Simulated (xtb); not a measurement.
xtb input:

```bash
xtb mol.xyz --gfn 1 --opt tight --chrg 0 --uhf 0
```
mol.xyz:
```
12

O      0.03473276     1.37121049    -0.15560271
C     -0.00200346     0.03729429     0.36420643
H      0.87645921     1.77193603     0.08647695
H      0.00910207     0.07921401     1.46234454
C     -1.31970711    -0.56309653    -0.08808575
C      1.19986002    -0.76878590    -0.10984398
H     -1.35501537    -0.61456154    -1.17813230
H      1.21076781    -0.82473828    -1.20020714
H     -2.15396266     0.04997558     0.25341600
H      2.13534819    -0.30892154     0.21970999
H     -1.44042888    -1.57076510     0.31269607
H      1.17097078    -1.78429425     0.29085725
```

Problem. Which total energy does the run end on?

Solution. -15.36489 Eh (GFN1-xTB).
